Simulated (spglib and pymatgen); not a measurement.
# Tb$_{11}$In$_{9}$Ni$_{4}$ in Cmmm

Space group Cmmm (No. 65); a = 14.7214 Å, b = 21.3752 Å, c = 3.6373 Å, α = 90.00°, β = 90.00°, γ = 90.00°

| atom | site | symmetry | x | y | z |
|---|---|---|---|---|---|
| Tb | 8p | ..m | 0.2489 | 0.1710 | 0.0000 |
| Tb | 4i | m2m | 0.0000 | 0.1586 | 0.0000 |
| Tb | 4i | m2m | 0.0000 | 0.3754 | 0.0000 |
| Tb | 4g | 2mm | 0.3141 | 0.0000 | 0.0000 |
| Tb | 2a | mmm | 0.0000 | 0.0000 | 0.0000 |
| In | 8q | ..m | 0.1033 | 0.2641 | 0.5000 |
| In | 8q | ..m | 0.1491 | 0.0711 | 0.5000 |
| In | 2c | mmm | 0.0000 | 0.5000 | 0.5000 |
| Ni | 8q | ..m | 0.3492 | 0.1006 | 0.5000 |

Problem. How many optical modes are there at Γ, of which symmetry, and which show in IR and Raman spectra?

Solution. Point group mmm, 24 atoms in the primitive cell, 72 modes. Γ = 11Ag + 11B1g + 5B2g + 6B3g + 4Au + 9B1u + 13B2u + 13B3u. Acoustic: B1u + B2u + B3u. IR active: 8B1u + 12B2u + 12B3u. Raman active: 11Ag + 11B1g + 5B2g + 6B3g. Silent: 4Au. (Labels as in phonopy's character tables, standard setting.)

Coordinates from mp-1191293 of the Materials Project (computed, not measured). Analysis: spglib and pymatgen, 0.01 Å.
